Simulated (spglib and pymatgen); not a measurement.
Space group Fm-3m (No. 225); a = b = c = 6.0482 Å, α = β = γ = 90.00°

| atom | site | symmetry | x | y | z |
|---|---|---|---|---|---|
| V | 8c | -43m | 0.2500 | 0.2500 | 0.2500 |
| V | 4b | m-3m | 0.5000 | 0.5000 | 0.5000 |
| Mo | 4a | m-3m | 0.0000 | 0.0000 | 0.0000 |

Task: List all atoms of the conventional cell.

Result: 16 atoms, in fractional coordinates:

```tsv
atom	x	y	z
V	0.2500	0.2500	0.2500
V	0.2500	0.2500	0.7500
V	0.2500	0.7500	0.2500
V	0.2500	0.7500	0.7500
V	0.7500	0.2500	0.2500
V	0.7500	0.2500	0.7500
V	0.7500	0.7500	0.2500
V	0.7500	0.7500	0.7500
V	0.0000	0.0000	0.5000
V	0.0000	0.5000	0.0000
V	0.5000	0.0000	0.0000
V	0.5000	0.5000	0.5000
Mo	0.0000	0.0000	0.0000
Mo	0.0000	0.5000	0.5000
Mo	0.5000	0.0000	0.5000
Mo	0.5000	0.5000	0.0000
```

Structure: Materials Project mp-972071, relaxed with DFT. Analysis: spglib and pymatgen, 0.01 Å.
